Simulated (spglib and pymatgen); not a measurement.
Space group I4₁/a, origin choice 1 (No. 88); a = 5.791 Å, b = 5.791 Å, c = 10.098 Å, α = 90.00°, β = 90.00°, γ = 90.00°

```csv
atom,site,symmetry,x,y,z
Gd,4b,-4..,0.0000,0.0000,0.5000
Pd,8c,-1,0.0000,0.2500,0.1250
O,16f,1,0.3057,0.1532,0.0515
```

Problem. Which lines does a powder of this crystal give with Cu Kα radiation (λ = 1.54184 Å)?

Solution. Simulated powder pattern, Cu Kα, λ = 1.54184 Å (kinematic, ideal powder, no thermal factors, no anomalous dispersion; the 30 strongest lines at most, above 1 %, up to 2θ = 90°):

```csv
2θ (°),I/Imax (%),hkl
28.06,38,(112)
30.72,58,(103)
30.88,9.9,(200)
35.75,44,(202)
35.79,100,(121)+(211)
42.05,1.4,(114)
47.69,25,(105)
47.80,9.3,(204)
53.21,19,(312)+(132)
54.82,18,(303)
58.00,34,(224)
58.16,22,(231)+(321)
59.37,5.7,(116)
63.99,8.8,(206)
64.35,11,(400)
67.07,5.2,(305)
71.62,2.0,(332)
72.99,11,(413)+(143)
73.08,3.5,(240)+(420)
75.29,3.0,(008)
75.43,11,(217)+(127)
75.85,11,(422)+(242)
76.95,4.7,(136)+(316)
83.56,2.7,(208)
83.91,7.7,(145)+(415)
84.00,4.3,(244)+(424)
88.18,3.3,(152)+(512)
89.49,10,(433)+(343)
```

Coordinates from mp-20102 of the Materials Project (computed, not measured). By spglib and pymatgen, symprec 0.01 Å.
